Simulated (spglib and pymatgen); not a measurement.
## La(CoAs)₂ structure problem

La(CoAs)2: tetragonal, a = 4.0867 Å, b = 4.0867 Å, c = 10.2890 Å, α = 90.00°, β = 90.00°, γ = 90.00°.

Task: Give the spacings of the planes (023) and (3 3 -2) and the angle between them.

Result: d(023) = 1.755 Å, d(3 3 -2) = 0.947 Å, angle between normals 59.8°; both lie in the zone [-13 9 -6].

Task: Compute d for (023) and (101) and their interplanar angle.

Result: d(023) = 1.755 Å, d(101) = 3.798 Å, angle between normals 79.1°; both lie in the zone [2 3 -2].

Task: Give the spacings of the planes (2 3 -2) and (1 -1 3) and the angle between them.

Result: d(2 3 -2) = 1.107 Å, d(1 -1 3) = 2.210 Å, angle between normals 106.6°; both lie in the zone [7 -8 -5].

The structure is the DFT-relaxed one (GGA, GGA+U or r2SCAN) of Materials Project entry mp-569674. Analysis: spglib and pymatgen, 0.01 Å.
